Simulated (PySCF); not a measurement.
Gas-phase reaction: SiH₄ → Si + 2 H₂

Method: PySCF energies plus ideal-gas RRHO corrections (1 bar). 'Table' is the NASA 1993 thermochemical table (part measured, part estimated). † marks an energy on the PBE0/def2-TZVP geometry and frequencies. CCSD(T) freezes the core. Open shells (unrestricted): Si (multiplicity 3); the rest are closed-shell singlets. Spin-orbit splitting is ignored; it lowers the true energy and changes the entropy of Si. B3LYP is the form with VWN-RPA correlation. CCSD(T) isn't extrapolated to the basis-set limit.

CCSD(T)/def2-TZVPP† gives ΔH°(298 K) = 413.0 kJ.

Q: What does B3LYP/def2-TZVP† give, and where does the table lie?

A: B3LYP/def2-TZVP†: 417.5 kJ. Table: 415.7 kJ.
